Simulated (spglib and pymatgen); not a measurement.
```yaml
crystal:
  lattice:
    - [0.00000, 6.25612, 6.25612]
    - [6.25612, 0.00000, 6.25612]
    - [6.25612, 6.25612, 0.00000]
  atoms:
    - { symbol: Rb, position: [0.75000, 0.75000, 0.75000] }
    - { symbol: Rb, position: [0.25000, 0.25000, 0.25000] }
    - { symbol: Sc, position: [0.00000, 0.00000, 0.00000] }
    - { symbol: Tl, position: [0.50000, 0.50000, 0.50000] }
    - { symbol: I, position: [0.76856, 0.23144, 0.23144] }
    - { symbol: I, position: [0.23144, 0.76856, 0.76856] }
    - { symbol: I, position: [0.23144, 0.76856, 0.23144] }
    - { symbol: I, position: [0.76856, 0.23144, 0.76856] }
    - { symbol: I, position: [0.23144, 0.23144, 0.76856] }
    - { symbol: I, position: [0.76856, 0.76856, 0.23144] }
```

**Question.** Give the reciprocal lattice vectors (with 2π) and the volume of the Brillouin zone.

**Answer.** rows in 1/Å:
```
-0.5022   0.5022   0.5022
 0.5022  -0.5022   0.5022
 0.5022   0.5022  -0.5022
```

Zone volume 0.5065 Å⁻³.

**Question.** How many irreducible k-points remain of a Γ-centred 4×4×4 mesh, with time reversal?

**Answer.** 8 of 64.

Coordinates from mp-1114163 of the Materials Project (computed, not measured). Analysis: spglib and pymatgen, 0.01 Å.
